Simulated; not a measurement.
# 2H-YI2 monolayer in a perpendicular field, part 2 of 3

Aim: how the 2H-YI2 monolayer screens a field along its normal, and what the field does to its bands. A positive field points along +c.

Plane-wave DFT, PBE-D3(BJ), built-in PAW.

So far. Step 2 (Relaxation): The lattice constant a goes from 4.233 to 4.039 Å.

## 3. Single point, field 0

A sawtooth potential applies the field, turning back in the middle of the vacuum. With the dipole correction the typed value is the field outside the slab. The induced dipole is small, so the SCF threshold is tight.

The cell differs from the one that the last finished run ended in (c 39.377 → 22.056 Å).

The input, input.yaml:

```yaml
crystal:
  lattice:
    - [4.0387968552, 0.0, 0.0]
    - [-2.0193984276, 3.4977006774, 0.0]
    - [0.0, 0.0, 22.0564719285]
  atoms:
    - { symbol: I, position: [0.3333333333, 0.6666666667, 0.4080434998], spin: 0.01 }
    - { symbol: "Y", position: [0.0, 0.0, 0.5], spin: 0.39 }
    - { symbol: I, position: [0.3333333333, 0.6666666667, 0.5919565002], spin: 0.01 }
magnetization:
  spin_polarized: true
kpoints:
  mp_grid: { grid: [12, 12, 1] }
  band_path:
    path: [[0, 0, 0], [0.5, 0, 0], [0.33333333, 0.33333333, 0], [0, 0, 0]]
    npoints: 16
hamiltonian:
  xc: pbe
  dispersion: d3bj
scf:
  occupations: { method: fermi_dirac, width: 0.02585 }
  convergence: { dr2_threshold: 1.0e-10 }
efield:
  axis: 3
  dipole_correction: true
  ramp_position: 0.97
  ramp_width: 0.06
  amplitude: 0
output:
  dos: { projected: true, e_range: [-6, 5] }
  write_potential: true
  write_density: true
  volumetric_format: npy
  elf: true
```

Command:

```sh
$ dft run input.yaml --threads 4 --pin off --max-ram 6144MiB --backend cpu --events-out ev --progress --plain --runs-dir out
```

Numbers of over 12 decimals in the logs are rounded to 6 here.

Log:

```text
[...]
Crystal: 3 atoms, lattice volume = 311.581 Å³
Basis set: ecut = 420 eV, 6097 PW (Γ)
Bands: 28, of which v1, the nominal top of the filled ones, is band 23 counted from 1 (22 counted from 0)
Symmetry: 6 space group operations
k-points: 19 of 144 (time reversal used)
[...]
Starting moments: Σ|m| = 0.41 μB on 3 of 3 sites
[...]
SCF iter   1: F=—  HF=-18878.985071 eV  |F-HF|=—  |Δ(HF+E_count)|=         —  Δρ=4.83e-3 (↑4.67e-3 ↓4.83e-3)  dr2=1.08e0  dr2_m=4.70e-3  M=0.284 μB ∫|m|=0.293 μB  β_m=0.98  ethr=2.28e-3  p=0.000 e·Å  D=8.72e-14 V/Å  ΔV_dip=-0.00 eV  dr2_dipole=7.73e-11  V_vac-E_F(+/−)=4.69/4.69 eV  ⟨swp⟩=1.0  Hψ=7514  notcnv=0
[...]
efield: sawtooth ramp at fractional position 0.9700 (set: `efield.ramp_position`, or a place that a band, a saddle search or an elastic batch's reference lends), width 0.0600; the density the first Hamiltonian is built on has a dipole p = 0.000 e·Å; the dipole correction subtracts the counter field D = 8.72e-14 V/Å, which shifts the + side's vacuum level by -0.00 eV against the − side's; the planar-averaged density in the ramp window peaks in size at 1.2e-6 e/Å³
[...]
SCF iter   2: F=—  HF=-18878.890486 eV  |F-HF|=—  |Δ(HF+E_count)|=   9.46e-2  Δρ=2.75e-3 (↑2.75e-3 ↓2.74e-3)  dr2=1.53e-1  dr2_m=1.35e-3  M=0.415 μB ∫|m|=0.421 μB  β_m=0.38  ethr=2.28e-3  p=-0.000 e·Å  D=-1.48e-6 V/Å  ΔV_dip=0.00 eV  dr2_dipole=5.69e-11  V_vac-E_F(+/−)=3.98/3.98 eV  ⟨swp⟩=3.1  Hψ=1596  notcnv=0
[...]
density mixer auto → msr1: a metal under ldos (density of states about μ 0.63 of a free-electron gas's, 42 screened modes)
SCF iter   3: F=—  HF=-18879.008777 eV  |F-HF|=—  |Δ(HF+E_count)|=   1.18e-1  Δρ=1.93e-3 (↑1.53e-3 ↓1.93e-3)  dr2=3.58e-2  dr2_m=2.58e-3  M=0.520 μB ∫|m|=0.527 μB  β_m=0.66  ethr=3.41e-4  p=-0.000 e·Å  D=-4.10e-7 V/Å  ΔV_dip=0.00 eV  dr2_dipole=1.45e-12  V_vac-E_F(+/−)=3.60/3.60 eV  ⟨swp⟩=3.3  Hψ=1783  notcnv=0  defer=17
[...]
SCF iter  14: F=-18879.117769 eV  HF=-18879.117769 eV  |F-HF|=1.09e-11  |Δ(HF+E_count)|=  1.35e-10  Δρ=2.49e-8 (↑2.46e-8 ↓2.49e-8)  dr2=5.83e-12  dr2_m=1.23e-12  M=0.997 μB ∫|m|=1.029 μB  ethr=1.00e-12  p=0.000 e·Å  D=2.54e-8 V/Å  ΔV_dip=-0.00 eV  dr2_dipole=3.27e-14  V_vac-E_F(+/−)=3.61/3.61 eV  ⟨swp⟩=7.2  Hψ=3461  notcnv=0
SCF 1 converged in 14 iterations: F = -18879.117769 eV  dr2 = 5.83e-12
[...]
NSCF: frozen V_eff on 49 k-points
efield: sawtooth ramp at fractional position 0.9700 (kept from the solve that this one continues, or follows in the run), width 0.0600; the density the first Hamiltonian is built on has a dipole p = 0.000 e·Å; the dipole correction subtracts the counter field D = 2.54e-8 V/Å, which shifts the + side's vacuum level by -0.00 eV against the − side's; the planar-averaged density in the ramp window peaks in size at 1.2e-6 e/Å³
SCF converged after 14 iterations
Magnetization: 0.9968 μB (22.9984 up, 22.0016 down)
Absolute magnetization: 1.0305 μB (∫|ρ↑−ρ↓|, with the PAW one-centre terms)
[...]
Per-site moments (μB) at R_I (Å): [(0.014119, 1.274821), (0.397249, 1.274821), (0.014119, 1.274821)]
Free energy (F): -18879.117769 eV
[...]
Internal energy: -18879.117432 eV  (E = F + TS)
E sigma→0 (E₀):  -18879.117600 eV
Entropy (-TS):   -0.000337 eV (-0.112 meV/atom)
Fermi energy:    0.723189 eV
Dipole field:    D = -0.000000 V/Å  (p = -0.000000 e·Å, saw-weighted, corrected)
Work function:   Φ+ = 3.6112 eV   Φ− = 3.6112 eV
Levels:          The Fermi level and band energies are counted from a zero that moves with the ramp; work functions are not
[...]
--- Band table (eV; the first three rows and the last of 38) ---
  k-point 0 ↑: bands = [... 19 lower, -2.3276, -2.0344, -2.0344, 0.5780, 2.0132, 2.0132, 2.2147, 2.5922, ... 1 higher]
  k-point 1 ↑: bands = [... 19 lower, -2.3369, -2.2363, -2.1137, 0.5533, 1.9195, 2.0493, 2.5262, 2.5473, ... 1 higher]
  k-point 2 ↑: bands = [... 19 lower, -2.6814, -2.3668, -2.3129, 0.4211, 1.8428, 2.1805, 2.5087, 2.9382, ... 1 higher]
  k-point 18 ↓: bands = [... 19 lower, -3.7837, -3.6384, -2.9217, 1.8059, 3.0613, 3.1499, 3.6717, 4.2085, ... 1 higher]
```

It took 10 s on 4 threads of INTEL XEON PLATINUM 8581C at 2.30GHz (Emerald Rapids), shared host; peak memory 0.87 GiB.

In the SCF lines HF is the Harris–Foulkes energy and dr2 the Hartree energy of the density residual, in eV; the loop may stop once dr2 is under the threshold and the program's other checks hold. Hψ counts applications of the Hamiltonian.

Numbers from this step:

- energy at zero smearing: -18879.1176 eV
- total moment: 0.9968 μB
- site moments: 0.01412, 0.3972, 0.01412 μB
- dipole along the normal: -2.92e-7 e·Å
- gap along the path: 0.1376 eV
- ionisation energy, upper face: 3.666 eV
- electron affinity, upper face: 3.528 eV
- gap, the smaller of path and mesh: 0.1375 eV

Running mean over a fixed 2.8 Å (it still follows the layers) of the planar mean; the ramp of the sawtooth is left out. The electron's electrostatic potential energy less the Fermi level by z:

z (Å), electron's electrostatic potential energy less the Fermi level (eV) and a bar from the least value:
```
     2.94       3.61 ##############################
     3.38       3.61 ##############################
     3.82       3.61 ##############################
     4.26       3.61 ##############################
     4.71       3.61 ##############################
     5.15       3.61 ##############################
     5.59       3.59 ##############################
     6.03       3.55 ##############################
     6.47       3.38 #############################
     6.91       2.78 ############################
     7.35       1.76 ########################
     7.79       0.73 #####################
     8.23      -0.44 ##################
     8.68      -1.52 ###############
     9.12      -2.77 ###########
     9.56      -4.46 ######
    10.00      -5.74 ##
    10.44      -6.33 
    10.88      -6.31 
    11.18      -6.31 
    11.62      -6.33 
    12.06      -5.74 ##
    12.50      -4.46 ######
    12.94      -2.77 ###########
    13.38      -1.52 ###############
    13.82      -0.44 ##################
    14.26       0.73 #####################
    14.70       1.76 ########################
    15.15       2.78 ############################
    15.59       3.38 #############################
    16.03       3.55 ##############################
    16.47       3.59 ##############################
    16.91       3.61 ##############################
    17.35       3.61 ##############################
    17.79       3.61 ##############################
    18.23       3.61 ##############################
    18.67       3.61 ##############################
    19.12       3.61 ##############################
```

The density of states has structure finer than the step of the table below, so its rows give means over 0.2 eV, whole bins alone (the curve runs from -6 to 1.55 eV). Peaks (eV: height): total -5.37: 5.61, -5.23: 6.45, -5.09: 6.36, -4.70: 7.98, -3.63: 12.3, 0.59: 4.82, 1.11: 6.01; up -5.37: 4.10, -5.23: 2.98, -5.09: 2.87, -4.79: 4.55, -3.68: 7.65, -0.54: 3.03, 1.11: 6.01; down -5.23: 3.48, -5.15: 3.55, -4.59: 4.64, -3.79: 3.60, -3.63: 8.22, 0.48: 3.38, 0.59: 4.82.

Table of density of states by energy, zero at the Fermi level of the run, which the smearing sets inside the gap; means over each step; values in states/eV a cell:

| energy (eV) | total | up | down |
| --- | --- | --- | --- |
| -5.8 | 0.609 | 0.609 | 0 |
| -5.6 | 1.95 | 1.31 | 0.638 |
| -5.4 | 3.60 | 2.16 | 1.44 |
| -5.2 | 4.93 | 2.24 | 2.68 |
| -5.0 | 4.13 | 1.74 | 2.39 |
| -4.8 | 4.38 | 2.83 | 1.55 |
| -4.6 | 4.94 | 1.81 | 3.13 |
| -4.4 | 2.10 | 1.13 | 0.963 |
| -4.2 | 2.67 | 1.33 | 1.34 |
| -4.0 | 3.59 | 1.93 | 1.67 |
| -3.8 | 5.87 | 3.13 | 2.74 |
| -3.6 | 8.62 | 4.09 | 4.53 |
| -3.4 | 5.04 | 2.53 | 2.52 |
| -3.2 | 4.57 | 2.25 | 2.32 |
| -3.0 | 2.72 | 0.956 | 1.77 |
| -2.8 | 0.635 | 0.269 | 0.366 |
| -2.6 | 1.1e-4 | 0 | 1.1e-4 |
| -2.4 | 0 | 0 | 0 |
| -2.2 | 0 | 0 | 0 |
| -2.0 | 0 | 0 | 0 |
| -1.8 | 0 | 0 | 0 |
| -1.6 | 0 | 0 | 0 |
| -1.4 | 0 | 0 | 0 |
| -1.2 | 0 | 0 | 0 |
| -1.0 | 0.0325 | 0.0325 | 0 |
| -0.8 | 1.09 | 1.09 | 0 |
| -0.6 | 1.76 | 1.76 | 0 |
| -0.4 | 1.27 | 1.27 | 0 |
| -0.2 | 0.874 | 0.874 | 0 |
| 0.0 | 0.0518 | 0.0155 | 0.0363 |
| 0.2 | 1.09 | 0 | 1.09 |
| 0.4 | 1.81 | 0 | 1.81 |
| 0.6 | 1.72 | 0 | 1.72 |
| 0.8 | 0.378 | 0 | 0.378 |
| 1.0 | 0.307 | 0.150 | 0.156 |
| 1.2 | 1.75 | 1.75 | 0 |
| 1.4 | 1.19 | 1.19 | 0 |

Projected DOS per atom over height of the atomic layer and energy from the Fermi level. Layers: I Y I from below.

Ten even steps from '_' (0.00 states/eV) to '@' (2.98 states/eV), each cell a mean:
```
__::__
__..__
__::__
__==__
______
__--__
__==__
______
______
______
______
______
______
++..++
%%..%%
@@::@@
==..==
==..==
**::**
**::**
--::--
______
```
Columns: height of the atomic layer (Å) from 9 to 13.1; rows upwards: energy from the Fermi level (eV) from -5.96 to 1.51.

Projected DOS per atom, spin up over height of the atomic layer and energy from the Fermi level. Layers: I Y I from below.

Ten even steps from '_' (0.00 states/eV) to '@' (1.53 states/eV), each cell a mean:
```
__++__
__::__
______
______
______
__**__
__%%__
______
______
______
______
______
______
==..==
%%..%%
@@::@@
==..==
--__--
##::##
++::++
==::==
..__..
```
Columns: height of the atomic layer (Å) from 9 to 13.1; rows upwards: energy from the Fermi level (eV) from -5.96 to 1.51.

Projected DOS per atom, spin down over height of the atomic layer and energy from the Fermi level. Layers: I Y I from below.

Ten even steps from '_' (0.00 states/eV) to '@' (1.45 states/eV), each cell a mean:
```
______
______
__++__
__@@__
__..__
______
______
______
______
______
______
______
______
++..++
@@..@@
@@::@@
==..==
++..++
++..++
##--##
--..--
______
```
Columns: height of the atomic layer (Å) from 9 to 13.1; rows upwards: energy from the Fermi level (eV) from -5.96 to 1.51.

Deep bands are left out, so band numbers here count from the lowest band kept and differ from the log's. Electronic bands along the path, in eV, zero at the Fermi level of the run, which the smearing sets inside the gap; # counts the bands kept:

| point | up #7 | up #8 | up #9 | up #10 | down #7 | down #8 | down #9 | down #10 |
| --- | --- | --- | --- | --- | --- | --- | --- | --- |
| Γ | -0.15 | 1.29 | 1.29 | 1.49 | 0.57 | 1.87 | 1.87 | 2.04 |
| halfway | -0.55 | 1.28 | 1.72 | 1.88 | 0.39 | 1.78 | 2.08 | 2.31 |
| M | -0.92 | 2.11 | 2.22 | 2.70 | 0.08 | 2.35 | 2.63 | 3.02 |
| halfway | -0.50 | 2.07 | 2.36 | 2.67 | 0.54 | 2.56 | 2.71 | 2.95 |
| K | -0.05 | 1.71 | 2.15 | 2.54 | 1.08 | 2.34 | 2.43 | 2.95 |
| halfway | -0.51 | 1.16 | 2.04 | 2.07 | 0.49 | 1.63 | 2.21 | 2.66 |
| Γ | -0.15 | 1.29 | 1.29 | 1.49 | 0.57 | 1.87 | 1.87 | 2.04 |

Spin density in the ca plane at fractional y = 0.667, with atoms of I within 0.2 Å of it.

Ten even steps from '0' (-0.005 e/Å³) to '9' (0.065 e/Å³), each cell a mean:
```
00000000000000000000112478631100000000000000
00000000000000000000112489631100000000000000
00000000000000000000112478631100000000000000
00000000000000000000011356421100000000000000
00000000000000000000001233210000000000000000
00000000000000001100000111100000011000000000
00000000000000001100000000000001111000000000
00000000000000001111000000000001111000000000
00000000000000001100000011100000011000000000
00000000000000000000001233210000000000000000
00000000000000000000011355421000000000000000
```
Columns run along c (16.0 Å, from fractional 0.09 to 0.82 of the cell), rows up along a (4.0 Å). Atoms in or near the plane, at fractional coordinates: I at (0.41, 0.33), I at (0.59, 0.33).

ELF in the ca plane at fractional y = 0.667, with atoms of I within 0.2 Å of it. It is the smooth field of the valence electrons, not physical close to the nuclei.

Values, 6 rows by 16 columns, each cell a mean:
```
0.00 0.00 0.00 0.00 0.00 0.04 0.18 0.24 0.11 0.17 0.17 0.23 0.09 0.01 0.00 0.00
0.00 0.00 0.00 0.00 0.01 0.11 0.36 0.41 0.14 0.15 0.30 0.42 0.21 0.03 0.00 0.00
0.00 0.00 0.00 0.00 0.08 0.53 0.71 0.65 0.42 0.20 0.66 0.66 0.69 0.22 0.01 0.00
0.00 0.00 0.00 0.01 0.16 0.69 0.53 0.39 0.52 0.32 0.50 0.39 0.75 0.36 0.03 0.00
0.00 0.00 0.00 0.01 0.15 0.67 0.59 0.43 0.52 0.30 0.56 0.43 0.75 0.34 0.03 0.00
0.00 0.00 0.00 0.00 0.05 0.42 0.71 0.69 0.33 0.15 0.63 0.70 0.60 0.15 0.01 0.00
```
Columns run along c (16.0 Å, from fractional 0.09 to 0.82 of the cell), rows up along a (4.0 Å). Atoms in or near the plane, at fractional coordinates: I at (0.41, 0.33), I at (0.59, 0.33).

Valence density in the ca plane at fractional y = 0.667, with atoms of I within 0.2 Å of it. It is the smooth field of the valence electrons, not physical close to the nuclei.

Ten steps, logarithmic in the rise over the least value, from '0' (0 e/Å³) to '9' (16 e/Å³), each cell a mean:
```
00000000000000000001111111111111000000000000
00000000000000000000000111110000000000000000
00000000000000000001111111111111000000000000
00000000000000000112211111111222110000000000
00000000000000001233332111112333321000000000
00000000000000012367642110123577531000000000
00000000000000012489963211124799732000000000
00000000000000012589963211124799732000000000
00000000000000012367743110123577531000000000
00000000000000001234332110112344321000000000
00000000000000000122221111111222110000000000
```
Columns run along c (16.0 Å, from fractional 0.09 to 0.82 of the cell), rows up along a (4.0 Å). Atoms in or near the plane, at fractional coordinates: I at (0.41, 0.33), I at (0.59, 0.33).

The gap is 0.14 eV, with the valence edge 3.67 eV and the conduction edge 3.53 eV under the upper vacuum level. Spin-orbit coupling, left out in this run, matters for the bands of elements this heavy.

## 4. Atoms held, field 0.1 V/Å

Edit input.yaml of step 3 so:

```diff
@@ -27,5 +27,4 @@
   ramp_width: 0.06
-  amplitude: 0
+  amplitude: 0.1
 output:
-  dos: { projected: true, e_range: [-6, 5] }
   write_potential: true
@@ -33,2 +32 @@
   volumetric_format: npy
-  elf: true
```

Log:

```text
[...]
Crystal: 3 atoms, lattice volume = 311.581 Å³
Basis set: ecut = 420 eV, 6097 PW (Γ)
Bands: 28, of which v1, the nominal top of the filled ones, is band 23 counted from 1 (22 counted from 0)
Symmetry: 6 space group operations
k-points: 19 of 144 (time reversal used)
[...]
Starting moments: Σ|m| = 0.41 μB on 3 of 3 sites
[...]
k-point 1 ↑: bands = [... 19 lower, -2.3395, -2.2357, -2.1123, 0.5525, 1.9184, 2.0488, 2.5195, 2.5499, ... 1 higher]
  k-point 2 ↑: bands = [... 19 lower, -2.6814, -2.3749, -2.3061, 0.4205, 1.8413, 2.1800, 2.5072, 2.9376, ... 1 higher]
  k-point 18 ↓: bands = [... 19 lower, -3.7851, -3.6382, -2.9214, 1.8053, 3.0604, 3.1493, 3.6707, 4.2079, ... 1 higher]
[key lines of the parts left out:]
SCF converged after 14 iterations
Magnetization: 0.9968 μB (22.9984 up, 22.0016 down)
Free energy (F): -18879.120130 eV
Fermi energy:    0.722570 eV
Dipole field:    D = 0.027431 V/Å  (p = 0.047233 e·Å, saw-weighted, corrected)
```

Elapsed: 10 s, on 4 threads; peak memory 0.86 GiB; 38 s of CPU time.

The dipole is 0.0472 e·Å, and the gap 0.138 eV.

(Part 2 of 3 ends here.)

[Logs are printed without paths, hosts, clocks, repeated set-up lines and the standing remarks that a program may print on its own settings, such as how far it seeks lower states.]

[Hosts, paths, dates, database ids (printed as entryN), source tags and the programs' standing remarks are cut or masked in the printed files.]

[Maps of the electrostatic potential energy from the program leave out the sawtooth potential of an applied field or a dipole correction, so their vacuum need not be flat; planar profiles and work functions include it.]

[The density of states shown here was stored with 400 of the rows of the run's finer table, so its peaks can read low, often by over a quarter, or be missed, and its means over a window can be off by a tenth or more.]
